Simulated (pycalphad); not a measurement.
All values are pycalphad results on the COST 507 light-alloy database (1999) (1 atm), not direct measurements. These are 1990s assessments: newer ones move some temperatures and phases. Phase fractions are per mole of atoms.

Give the equilibrium state of Al-10.54Zn-1.83Sn (at.%) at 587 °C.

FCC_A1, fraction 0.550, with 5.8 Zn, 0.05 Sn at.%; LIQUID, fraction 0.450, with 16.4 Zn, 4.0 Sn at.%.

Give the equilibrium state of Al-10.54Zn-1.83Sn (at.%) at 107 °C.

FCC_A1, fraction 0.894, with 2.0 Zn, <0.01 Sn at.%; HCP_ZN, fraction 0.088, with 99.86 Zn, <0.01 Sn at.%; BCT_A5, fraction 0.018, with 0.33 Zn, 99.52 Sn at.%.

FCC_A1 is fcc; HCP_ZN is hcp (Zn); BCT_A5 is bct (Sn).
